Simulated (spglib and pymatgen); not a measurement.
**AgI in P4/nmm**

Space group P4/nmm, origin choice 1 (No. 129); a = b = 4.471 Å, c = 6.645 Å, α = β = γ = 90.00°

| atom | site | symmetry | x | y | z |
|---|---|---|---|---|---|
| Ag | 2a | -4m2 | 0.0000 | 0.0000 | 0.0000 |
| I | 2c | 4mm | 0.5000 | 0.0000 | 0.2792 |

### Question
Do the factor-group analysis of the Γ-point phonons.

### Answer
Point group 4/mmm, 4 atoms in the primitive cell, 12 modes. Γ = A1g + B1g + 2Eg + 2A2u + 2Eu. Acoustic: A2u + Eu. IR active: A2u + Eu. Raman active: A1g + B1g + 2Eg. Silent: none. (Labels as in phonopy's character tables, standard setting.)

### Question
State what symmetry allows for the dielectric, piezoelectric and elastic tensors.

### Answer
Point group: 4/mmm
Centre of inversion: yes
Chiral (Sohncke) group: no
Spontaneous polarisation: forbidden
Dielectric tensor: 2 independent; non-zero ε11, ε22, ε33
Piezoelectric tensor: all zero
Elastic tensor: 6 independent; non-zero C11, C12, C13, C22, C23, C33, C44, C55, C66

(Cartesian frame: a along x, b in the xy plane; Voigt indices.)

The structure is the DFT-relaxed one (GGA, GGA+U or r2SCAN) of Materials Project entry mp-567809. Analysis: spglib and pymatgen, 0.01 Å.
